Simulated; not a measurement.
Consider Ge2MoN4 (monolayer).

The cell holds 7 atoms: 1 Mo, 4 N and 2 Ge. Cell: a = 2.974 Å, b = 2.974 Å, c = 37.700 Å, α = 90.0°, β = 90.0°, γ = 120.0°. Vacuum lies along c.

```xyz
7
Lattice="2.9743 0.0000 0.0000 -1.4872 2.5759 0.0000 0.0000 0.0000 37.7000" Properties=species:S:1:pos:R:3
Mo    0.0000    0.0000   18.8500
N     0.0000    1.7172   20.0456
N     0.0000    1.7172   17.6544
Ge    0.0000    1.7172   21.8912
Ge    0.0000    1.7172   15.8088
N     1.4872    0.8586   22.4851
N     1.4872    0.8586   15.2149
```

The structure was relaxed with LDA. The runs that relaxed it are not among those shown.

Gaps computed with an electronic-structure code without a self-energy: LDA 1.01 eV and HSE06 1.39 eV.

Q: Estimate the G0W0@LDA gap with 6×6×1 mesh, 343 empty bands, screening to 65 eV, PAW set soft_1 files.

About 1.69 eV: on its mesh the run moves the gap from 1.02 eV by +0.68 eV, and the mesh misses the edges by 0.01 eV. Among the scalar-relativistic levels given, HSE06 is nearest (−0.30 eV). Bands and cutoff are finite, so the gap is not at the basis limit. The miss can reach some tenths of an eV and take either sign; the mesh is an error of its own. The mesh in the plane is coarse for a sheet; gap and any exciton binding can still move on denser ones. The many-body steps are scalar-relativistic: spin-orbit coupling is not in them.

Wall times in the study that this comes from, which may hold more runs than are used here (Ge2MoN4, 7 atoms, cutoff 420 eV), all on 4 threads of Arm Neoverse N1, shared host:

| run | level | k-mesh | empty bands | screening cutoff | frequencies | wall time |
| --- | --- | --- | --- | --- | --- | --- |
| SCF and bands | LDA | 9×9×1 | – | – | – | 19 s |
| G0W0 | LDA | 6×6×1 | 343 | 65 eV | contour deformation | 5.8 min |
| SCF and bands | HSE06 | 6×6×1 | – | – | – | 2.4 min |

[Paths, hosts, dates, memory and timing lines, banners, echoed tables and standing remarks are left out of the program output.]

[Logs are printed without paths, hosts, clocks, repeated set-up lines and the standing remarks that a program may print on its own settings, such as how far it seeks lower states.]

[Runs of the session that timed out or met a known fault of the program may be left out.]

[Cells called generated may have been cut or substituted from an entry of the Crystallography Open Database or the Materials Project.]

[Hosts, paths, dates, database ids (printed as entryN), source tags and the programs' standing remarks are cut or masked in the printed files.]
